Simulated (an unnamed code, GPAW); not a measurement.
# Cutoff, mesh and smearing for V2NCl2 MXene monolayer, part 2 of 3

Aim: the settings at which the work function of V2NCl2 MXene monolayer stops moving.

GPAW 26.7.0 and the unnamed code; unnamed-code plane waves; layer without images along its normal, relaxation of atoms and in-plane cell (the session's first sound run).

So far. Step 2 (Relaxation): The relaxation lowered the energy of the cell by 1.22 eV.

## 3. The slab's potential

With the geometry fixed, the planar mean of the potential gives the vacuum level on each side.

This step: GPAW, PAW setups; slab in vacuum (GPAW 26.7.0).

The cell differs from the one that the last finished run ended in (c 35.210 → 23.115 Å).

Contents of run.py:

```python
import json
import numpy as np
from ase import Atoms
from gpaw import GPAW, PW

slab = Atoms(
    ['Cl', 'V', 'N', 'V', 'Cl'],
    positions=[
        [0.00000, 1.85271, 9.00000],
        [1.60450, 0.92636, 10.67736],
        [-0.00000, 0.00000, 11.55744],
        [0.00000, 1.85271, 12.43752],
        [1.60450, 0.92636, 14.11488]],
    cell=[[3.20899, -0.0, 0.0], [-1.6045, 2.77907, -0.0], [0.0, 0.0, 23.1149]],
    pbc=[True, True, False],
    magmoms=[0.0, 2.0, 0.0, 2.0, 0.0])

slab.calc = GPAW(mode=PW(500), xc='PBE', kpts={'size': (12, 12, 1), 'gamma': True},
                 occupations={'name': 'fermi-dirac', 'width': 0.05}, nbands='140%',
                 convergence={'density': 1e-05}, maxiter=200,
                 poissonsolver={'dipolelayer': 'xy'},
                 symmetry={'tolerance': 1e-3}, txt='slab.txt')
result = {}
energy = slab.get_potential_energy()
fermi = slab.calc.get_fermi_level()
v = slab.calc.get_electrostatic_potential().mean((0, 1)) - fermi
n = slab.calc.get_pseudo_density().mean((0, 1))
L = slab.cell[2, 2]
z = np.arange(len(v)) * L / len(v)
low, high = slab.positions[:, 2].min(), slab.positions[:, 2].max()
below, above = np.interp([low - 6.8, high + 6.8], z, v)
slopes = [np.interp(x, z, np.gradient(v, z)) for x in (low - 6.8, high + 6.8)]
eps = np.array([[slab.calc.get_eigenvalues(k, s) for k in range(len(slab.calc.get_ibz_k_points()))]
                for s in range(slab.calc.get_number_of_spins())]) - fermi
top, bottom = eps[eps < 0].max(), eps[eps > 0].min()
dipole = slab.get_dipole_moment()[2]
print(f'energy {energy:.4f} eV, Fermi level {fermi:.4f} eV, dipole {dipole:.5f} e A')
print(f'potential 6.8 A off the faces, from the Fermi level: lower {below:.4f} eV, upper {above:.4f} eV')
print(f'slope of the potential there: lower {slopes[0]:.5f}, upper {slopes[1]:.5f} eV/A')
print(f'nearest levels on the mesh: {top:.4f} and {bottom:.4f} eV')
print('magnetic moment', round(slab.get_magnetic_moment(), 3))
result.update(energy=energy, fermi=fermi, dipole=dipole, below=below, above=above, slopes=slopes, edges=[top, bottom],
              z=z.tolist(), v=v.tolist(), n=n.tolist(), positions=slab.positions.tolist(),
              forces=slab.get_forces(apply_constraint=False).tolist(), moments=slab.get_magnetic_moments().tolist())
json.dump(result, open('result.json', 'w'))
```

The run is started by

```bash
$ OMP_NUM_THREADS=1 OPENBLAS_NUM_THREADS=1 python run.py
```

The program printed:

```text
energy -33.7941 eV, Fermi level -0.1419 eV, dipole -0.00032 e A
potential 6.8 A off the faces, from the Fermi level: lower 4.5731 eV, upper 4.5791 eV
slope of the potential there: lower 0.00016, upper -0.00016 eV/A
nearest levels on the mesh: -0.0037 and 0.0067 eV
magnetic moment 0.76
```

This step gave:

```yaml
dipole_along_the_normal: -3.24e-4 e·Å
levels_nearest_the_fermi_level_on_the_mesh: -0.003693, 0.006677 eV from the Fermi level
upper_work_function: 4.579 eV
lower_work_function: 4.573 eV
site_moments: 0.002674, 0.3443, -0.004276, 0.3443, 0.002674 μB
sum_of_the_site_moments: 0.6897 μB
```

The electrostatic potential energy of an electron (without an applied field's), less the Fermi level, planar mean oscillates, so the rows of the table below give means over windows of 1.35 Å about each position, cut where the curve ends. Its maxima inside the range that stand out by 2 % of the span (Å: eV): 9.8: -3.65, 11.2: -12.1, 11.9: -12.1, 13.3: -3.65. Its minima: 9.1: -18.8, 10.7: -15.3, 11.6: -16.2, 12.4: -15.3, 14.1: -18.8.

The electrostatic potential energy of an electron (without an applied field's), less the Fermi level, planar mean by z; means over each step:

z (Å), electrostatic potential energy of an electron (without an applied field's), less the Fermi level, planar mean (eV) and a bar from the least value:
```
     0.68        4.6 ##############################
     2.03        4.6 ##############################
     3.38        4.6 ##############################
     4.73        4.6 ##############################
     6.08        4.6 ##############################
     7.43        4.1 #############################
     8.78       -9.5 #######
    10.13       -8.6 ########
    11.48      -13.6 
    12.83       -9.6 #######
    14.18      -10.4 #####
    15.53        3.7 #############################
    16.88        4.6 ##############################
    18.23        4.6 ##############################
    19.58        4.6 ##############################
    20.93        4.6 ##############################
    22.28        4.6 ##############################
```

The pseudo valence density, planar mean oscillates, so the rows of the table below give means over windows of 1.54 Å about each position, cut where the curve ends. Its maxima inside the range that stand out by 2 % of the span (Å: e/Å³): 9.2: 0.558, 10.8: 1.68, 12.3: 1.68, 13.9: 0.558. Its minima: 9.8: 0.334, 11.6: 0.815, 13.3: 0.334.

The pseudo valence density, planar mean by z; means over each step:

```
z (Å)  pseudo valence density, planar mean (e/Å³)
 5.39                                      4.1e-5
 6.93                                     0.00744
 8.47                                       0.336
10.01                                       0.760
11.55                                        1.05
13.09                                       0.770
14.63                                       0.340
16.17                                     0.00790
17.71                                      4.3e-5
```

Site moment by atom:

```
atom  site moment (μB)
 Cl1             0.003
  V2             0.344
  N3            -0.004
  V4             0.344
 Cl5             0.003
```

Force by atom:

```
atom  x (eV/Å)  y (eV/Å)  z (eV/Å)   size
 Cl1     0.000     0.000    -0.024  0.024
  V2     0.000     0.000    -0.199  0.199
  N3     0.000     0.000     0.000  0.000
  V4     0.000     0.000     0.199  0.199
 Cl5     0.000     0.000     0.024  0.024
```

The potential is flat to 1.6e-4 eV/Å where it is read, so the vacuum is wide enough. The geometry is the other program's minimum; here the largest force on a free atom is 0.20 eV/Å.

## 4. Cutoff 200

The cutoff limits how sharply the smooth valence waves can vary, which tells mostly near the atoms.

Changes to run.py since step 3:

```diff
@@ -17,3 +17,3 @@
 
-slab.calc = GPAW(mode=PW(500), xc='PBE', kpts={'size': (12, 12, 1), 'gamma': True},
+slab.calc = GPAW(mode=PW(200), xc='PBE', kpts={'size': (12, 12, 1), 'gamma': True},
                  occupations={'name': 'fermi-dirac', 'width': 0.05}, nbands='140%',
```

The program printed:

```text
energy -20.3979 eV, Fermi level -0.0768 eV, dipole -0.00033 e A
potential 6.8 A off the faces, from the Fermi level: lower 4.6077 eV, upper 4.6137 eV
slope of the potential there: lower -0.00125, upper 0.00125 eV/A
nearest levels on the mesh: -0.0068 and 0.0042 eV
magnetic moment 0.743
```

The run finished. A setting was moved off its sound value on purpose, so it serves as a test and not as the result.

The fault put into the input: a cutoff under that of the base run: the energy of the cell lies 13 eV from the base value (ecut = 200).

The two runs compared:

```
                    quantity  this run  sound run  difference
    upper work function (eV)    4.6137     4.5791      0.0346
    lower work function (eV)    4.6077     4.5731      0.0346
sum of the site moments (μB)   0.67154    0.68969     -0.0181
```

The two runs differ clearly in the lower work function: 4.61 eV against 4.57 eV.

## 5. Cutoff 300

The cutoff limits how sharply the smooth valence waves can vary, which tells mostly near the atoms.

Changes to run.py since step 4:

```diff
@@ -17,3 +17,3 @@
 
-slab.calc = GPAW(mode=PW(200), xc='PBE', kpts={'size': (12, 12, 1), 'gamma': True},
+slab.calc = GPAW(mode=PW(300), xc='PBE', kpts={'size': (12, 12, 1), 'gamma': True},
                  occupations={'name': 'fermi-dirac', 'width': 0.05}, nbands='140%',
```

The program printed:

```text
energy -28.9653 eV, Fermi level -0.1130 eV, dipole -0.00032 e A
potential 6.8 A off the faces, from the Fermi level: lower 4.5757 eV, upper 4.5817 eV
slope of the potential there: lower -0.00036, upper 0.00036 eV/A
nearest levels on the mesh: -0.0239 and 0.0004 eV
magnetic moment 0.752
```

The run finished. A setting was moved off its sound value on purpose, so it serves as a test and not as the result.

The fault put into the input: a cutoff under that of the base run: the energy of the cell lies 4.8 eV from the base value (ecut = 300).

Side by side:

```
                    quantity  this run  sound run  difference
    upper work function (eV)    4.5817     4.5791     0.00259
    lower work function (eV)    4.5757     4.5731     0.00258
sum of the site moments (μB)   0.68034    0.68969    -0.00934
```

## 6. Cutoff 700: ecut = 700

The cutoff limits how sharply the smooth valence waves can vary, which tells mostly near the atoms.

Changes to run.py since step 5:

```diff
@@ -17,3 +17,3 @@
 
-slab.calc = GPAW(mode=PW(300), xc='PBE', kpts={'size': (12, 12, 1), 'gamma': True},
+slab.calc = GPAW(mode=PW(700), xc='PBE', kpts={'size': (12, 12, 1), 'gamma': True},
                  occupations={'name': 'fermi-dirac', 'width': 0.05}, nbands='140%',
```

The program printed:

```text
energy -34.3722 eV, Fermi level -0.1430 eV, dipole -0.00032 e A
potential 6.8 A off the faces, from the Fermi level: lower 4.5706 eV, upper 4.5766 eV
slope of the potential there: lower -0.00011, upper 0.00011 eV/A
nearest levels on the mesh: -0.0039 and 0.0072 eV
magnetic moment 0.76
```

Numbers from this step:

```yaml
levels_nearest_the_fermi_level_on_the_mesh: -0.003932, 0.007205 eV from the Fermi level
upper_work_function: 4.577 eV
lower_work_function: 4.571 eV
site_moments: 0.002678, 0.3443, -0.004206, 0.3443, 0.002678 μB
sum_of_the_site_moments: 0.6898 μB
```

The electrostatic potential energy of an electron (without an applied field's), less the Fermi level, planar mean oscillates, so the rows of the table below give means over windows of 1.36 Å about each position, cut where the curve ends. Its maxima inside the range that stand out by 2 % of the span (Å: eV): 9.8: -3.61, 11.2: -12.1, 12.0: -12.1, 13.3: -3.61. Its minima: 9.0: -19.1, 10.7: -15.3, 11.6: -16.1, 12.4: -15.3, 14.1: -19.0.

Table of electrostatic potential energy of an electron (without an applied field's), less the Fermi level, planar mean by z; means over each step:

z (Å), electrostatic potential energy of an electron (without an applied field's), less the Fermi level, planar mean (eV) and a bar from the least value:
```
     0.68        4.6 ##############################
     2.04        4.6 ##############################
     3.40        4.6 ##############################
     4.76        4.6 ##############################
     6.12        4.6 ##############################
     7.48        4.0 #############################
     8.84       -9.8 ######
    10.20       -9.0 ########
    11.56      -13.6 
    12.92       -9.0 ########
    14.28       -9.8 ######
    15.64        4.0 #############################
    17.00        4.6 ##############################
    18.36        4.6 ##############################
    19.72        4.6 ##############################
    21.08        4.6 ##############################
    22.44        4.6 ##############################
```

The pseudo valence density, planar mean oscillates, so the rows of the table below give means over windows of 1.44 Å about each position, cut where the curve ends. Its maxima inside the range that stand out by 2 % of the span (Å: e/Å³): 9.3: 0.559, 10.8: 1.73, 12.4: 1.73, 13.8: 0.559. Its minima: 10.0: 0.329, 11.6: 0.820, 13.2: 0.329.

The pseudo valence density, planar mean by z; means over each step:

z (Å), pseudo valence density, planar mean (e/Å³) and a bar:
```
     5.04       0.00 
     6.48       0.00 
     7.92       0.15 ####
     9.36       0.46 ############
    10.80       1.11 ##############################
    12.24       1.13 ##############################
    13.68       0.46 ############
    15.12       0.18 #####
    16.56       0.00 
    18.00       0.00
```

Force by atom:

```
atom  x (eV/Å)  y (eV/Å)  z (eV/Å)   size
 Cl1     0.000     0.000    -0.025  0.025
  V2     0.000     0.000    -0.175  0.175
  N3     0.000     0.000     0.000  0.000
  V4     0.000     0.000     0.175  0.175
 Cl5     0.000     0.000     0.025  0.025
```

The upper face's work function is 4.577 eV, against 4.579 eV in the first plane-wave PBE run at this geometry.

## 7. K mesh 4×4

The mesh in the plane samples the bands: a metal's Fermi level needs it dense, and band edges must lie on it.

Changes to run.py since step 6:

```diff
@@ -17,3 +17,3 @@
 
-slab.calc = GPAW(mode=PW(700), xc='PBE', kpts={'size': (12, 12, 1), 'gamma': True},
+slab.calc = GPAW(mode=PW(500), xc='PBE', kpts={'size': (4, 4, 1), 'gamma': True},
                  occupations={'name': 'fermi-dirac', 'width': 0.05}, nbands='140%',
```

The program printed:

```text
energy -33.7768 eV, Fermi level -0.0956 eV, dipole -0.00032 e A
potential 6.8 A off the faces, from the Fermi level: lower 4.5263 eV, upper 4.5323 eV
slope of the potential there: lower 0.00016, upper -0.00016 eV/A
nearest levels on the mesh: -0.0829 and 0.1495 eV
magnetic moment 0.982
```

The run finished with changed settings (kpts = [4, 4]); it serves as a test.

Side by side:

```
                    quantity  this run  sound run  difference
    upper work function (eV)    4.5323     4.5791     -0.0468
    lower work function (eV)    4.5263     4.5731     -0.0468
sum of the site moments (μB)   0.88937    0.68969       0.200
```

One result that differs is the sum of the site moments, 0.889 μB against 0.690 μB.

## 8. K mesh 7×7

The mesh in the plane samples the bands: a metal's Fermi level needs it dense, and band edges must lie on it.

Changes to run.py since step 7:

```diff
@@ -17,3 +17,3 @@
 
-slab.calc = GPAW(mode=PW(500), xc='PBE', kpts={'size': (4, 4, 1), 'gamma': True},
+slab.calc = GPAW(mode=PW(500), xc='PBE', kpts={'size': (7, 7, 1), 'gamma': True},
                  occupations={'name': 'fermi-dirac', 'width': 0.05}, nbands='140%',
```

The program printed:

```text
energy -33.7849 eV, Fermi level -0.1336 eV, dipole -0.00032 e A
potential 6.8 A off the faces, from the Fermi level: lower 4.5645 eV, upper 4.5705 eV
slope of the potential there: lower 0.00016, upper -0.00016 eV/A
nearest levels on the mesh: -0.0210 and 0.0482 eV
magnetic moment 0.676
```

The run finished with changed settings (kpts = [7, 7]); it serves as a test.

The two runs compared:

```
                    quantity  this run  sound run  difference
    upper work function (eV)    4.5705     4.5791    -0.00863
    lower work function (eV)    4.5645     4.5731    -0.00863
sum of the site moments (μB)   0.61206    0.68969     -0.0776
```

One result that differs is the sum of the site moments, 0.612 μB against 0.690 μB.

## 9. K mesh 18×18: kpts = [18, 18]

The mesh in the plane samples the bands: a metal's Fermi level needs it dense, and band edges must lie on it.

Changes to run.py since step 8:

```diff
@@ -17,3 +17,3 @@
 
-slab.calc = GPAW(mode=PW(500), xc='PBE', kpts={'size': (7, 7, 1), 'gamma': True},
+slab.calc = GPAW(mode=PW(500), xc='PBE', kpts={'size': (18, 18, 1), 'gamma': True},
                  occupations={'name': 'fermi-dirac', 'width': 0.05}, nbands='140%',
```

The program printed:

```text
energy -33.7929 eV, Fermi level -0.1405 eV, dipole -0.00032 e A
potential 6.8 A off the faces, from the Fermi level: lower 4.5716 eV, upper 4.5776 eV
slope of the potential there: lower 0.00016, upper -0.00016 eV/A
nearest levels on the mesh: -0.0065 and 0.0166 eV
magnetic moment 0.777
```

Numbers from this step:

* levels nearest the Fermi level on the mesh: -0.006538, 0.01661 eV from the Fermi level
* upper work function: 4.578 eV
* lower work function: 4.572 eV
* site moments: 0.002745, 0.3517, -0.004378, 0.3517, 0.002745 μB
* sum of the site moments: 0.7045 μB

The electrostatic potential energy of an electron (without an applied field's), less the Fermi level, planar mean oscillates, so the rows of the table below give means over windows of 1.35 Å about each position, cut where the curve ends. Its maxima inside the range that stand out by 2 % of the span (Å: eV): 9.8: -3.66, 11.2: -12.1, 11.9: -12.1, 13.3: -3.65. Its minima: 9.1: -18.8, 10.7: -15.4, 11.6: -16.2, 12.4: -15.3, 14.1: -18.8.

The electrostatic potential energy of an electron (without an applied field's), less the Fermi level, planar mean by z; means over each step:

```
z (Å)  electrostatic potential energy of an electron (without an applied field's), less the Fermi level, planar mean (eV)
 0.68                                                                                                                4.57
 2.03                                                                                                                4.57
 3.38                                                                                                                4.57
 4.73                                                                                                                4.57
 6.08                                                                                                                4.57
 7.43                                                                                                                4.07
 8.78                                                                                                               -9.46
10.13                                                                                                               -8.58
11.48                                                                                                               -13.6
12.83                                                                                                               -9.60
14.18                                                                                                               -10.4
15.53                                                                                                                3.69
16.88                                                                                                                4.57
18.23                                                                                                                4.58
19.58                                                                                                                4.58
20.93                                                                                                                4.58
22.28                                                                                                                4.58
```

The upper face's work function is 4.578 eV, against 4.579 eV in the first plane-wave PBE run at this geometry.

(Part 2 of 3 ends here.)

[Logs are printed without paths, hosts, clocks, repeated set-up lines and the standing remarks that a program may print on its own settings, such as how far it seeks lower states.]

[Hosts, paths, dates, database ids (printed as entryN), source tags and the programs' standing remarks are cut or masked in the printed files.]
